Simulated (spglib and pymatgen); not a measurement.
Space group P6₃/mcm (No. 193); a = b = 8.732 Å, c = 5.900 Å, α = β = 90.00°, γ = 120.00°

```
atom  site  symmetry       x       y       z
----  ----  --------  ------  ------  ------
Zr      4d       3.2  0.3333  0.6667  0.0000
Zr      6g       m2m  0.2559  0.2559  0.7500
Sb      6g       m2m  0.3936  0.3936  0.2500
Ru      2b      -3.m  0.0000  0.0000  0.0000
```

The cell is strained by -3 % along [001]; perpendicular directions and fractional coordinates are kept.

What space group results, and how do the sites split?

Hexagonal, point group 6/mmm (order 24, from 24), Pearson symbol hP18. Sites in one of the equivalent settings:

Space group P6₃/mcm (No. 193); a = 8.732 Å, b = 8.732 Å, c = 5.723 Å, α = 90.00°, β = 90.00°, γ = 120.00°

| atom | site | symmetry | x | y | z |
|---|---|---|---|---|---|
| Zr | 4d | 3.2 | 0.3333 | 0.6667 | 0.0000 |
| Zr | 6g | m2m | 0.2559 | 0.2559 | 0.7500 |
| Sb | 6g | m2m | 0.3936 | 0.3936 | 0.2500 |
| Ru | 2b | -3.m | 0.0000 | 0.0000 | 0.0000 |

Structure: Materials Project mp-1190262, relaxed with DFT. Worked out with spglib and pymatgen to 0.01 Å.
